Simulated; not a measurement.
Job for ReO3Cl, SMILES [O]=[Re]([Cl])(=[O])=[O], multiplicity 1, CAM-B3LYP/def2-SVPD. Geometry: B3LYP-D3(BJ)/def2-SVP. The multiplicity is an assumed one; no other spin state was optimised. The isomer is the one that the SMILES or the coordinates give; other isomers of the formula were not compared. The def2 effective core potentials stand for the cores of Re; spin–orbit coupling is left out.

Input for the program:
```yaml
crystal:
  periodic: [false, false, false]
  atoms:
    - {symbol: Re, position_ang: [0.00000000, 0.00000000, -0.21173999]}
    - {symbol: O, position_ang: [-1.38674530, 0.80063777, -0.79188167]}
    - {symbol: O, position_ang: [1.38674530, 0.80063777, -0.79188166]}
    - {symbol: O, position_ang: [-0.00000001, -1.60127555, -0.79188166]}
    - {symbol: Cl, position_ang: [-0.00000000, 0.00000000, 2.05209760]}
basis:
  gaussian:
    orbitals: def2-SVPD
hamiltonian:
  xc: {name: CAM-B3LYP}
```

It prints:

```
WARN dft: RAYON_NUM_THREADS=1 ignored (pool sized by the plan → 1); use --threads N
Functional definition: CAM-B3LYP
integrals: 0.08 GiB planned
1181 factors; their error is unknown
integrals: 0.11 GiB planned
371 factors; integrals over basis functions are off by at most 3.0e-5 eV
mean field: 0.72 GiB planned
mean field evaluation 1: about -20762.0689 eV, gradient 1.1e2 eV
mean field evaluation 2: about -20624.5974 eV, gradient 2.9e2 eV
mean field evaluation 4: about -20785.8595 eV, gradient 5.8e0 eV
mean field evaluation 8: about -20785.9259 eV, gradient 1.7e-1 eV
mean field evaluation 16: about -20786.0369 eV, gradient 4.2e-4 eV
mean field -20786.03691039 eV, -763.8727671751 hartree, gradient 6.1e-5 eV, S^2 0.000000; 0 other end points of the search recorded, 0 dependent functions left out
reference -20786.03704298 eV, -763.8727720477 hartree; 28, 28 occupied and 103, 103 virtual orbitals, 1181 factors
Total energy: -20786.03704298 eV, -763.8727720477 hartree
```

The calculation finished and met its thresholds.
